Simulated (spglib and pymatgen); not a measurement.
**GdHSe in P-6m2**

Space group P-6m2 (No. 187); a = 3.887 Å, b = 3.887 Å, c = 3.951 Å, α = 90.00°, β = 90.00°, γ = 120.00°

```
atom  site  symmetry       x       y       z
----  ----  --------  ------  ------  ------
Gd      1a      -6m2  0.0000  0.0000  0.0000
H       1c      -6m2  0.3333  0.6667  0.0000
Se      1f      -6m2  0.6667  0.3333  0.5000
```

Problem. How many optical modes are there at Γ, of which symmetry, and which show in IR and Raman spectra?

Solution. Point group -6m2, 3 atoms in the primitive cell, 9 modes. Γ = 3E' + 3A2''. Acoustic: E' + A2''. IR active: 2E' + 2A2''. Raman active: 2E'. Silent: none. (Labels as in phonopy's character tables, standard setting.)

Coordinates from mp-1207092 of the Materials Project (computed, not measured). By spglib and pymatgen, symprec 0.01 Å.
